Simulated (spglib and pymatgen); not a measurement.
# Cs(WO3)3 structure problem

```yaml
crystal:
  lattice:
    - [7.42277, 0.00000, 0.00000]
    - [-3.71138, 6.42831, 0.00000]
    - [0.00000, 0.00000, 3.82888]
  atoms:
    - { symbol: Cs, position: [0.00000, 0.00000, 0.00000] }
    - { symbol: W, position: [0.50000, 0.50000, 0.50000] }
    - { symbol: W, position: [0.00000, 0.50000, 0.50000] }
    - { symbol: W, position: [0.50000, 0.00000, 0.50000] }
    - { symbol: O, position: [0.50000, 0.50000, 0.00000] }
    - { symbol: O, position: [0.00000, 0.50000, 0.00000] }
    - { symbol: O, position: [0.50000, 0.00000, 0.00000] }
    - { symbol: O, position: [0.21153, 0.42306, 0.50000] }
    - { symbol: O, position: [0.78847, 0.57694, 0.50000] }
    - { symbol: O, position: [0.78847, 0.21153, 0.50000] }
    - { symbol: O, position: [0.21153, 0.78847, 0.50000] }
    - { symbol: O, position: [0.57694, 0.78847, 0.50000] }
    - { symbol: O, position: [0.42306, 0.21153, 0.50000] }
```

Task: Compute the reciprocal basis b1, b2, b3 (a_i·b_j = 2π δ_ij).

Result: rows in 1/Å:
```
0.8465  0.4887  0.0000
0.0000  0.9774  0.0000
0.0000  0.0000  1.6410
```

Zone volume 1.358 Å⁻³.

Task: Reduce the Γ-centred 7×7×11 Monkhorst–Pack mesh by symmetry and time reversal: how many points are left?

Result: 48 of 539.

The structure is the DFT-relaxed one (GGA, GGA+U or r2SCAN) of Materials Project entry mp-753119. Worked out with spglib and pymatgen to 0.01 Å.
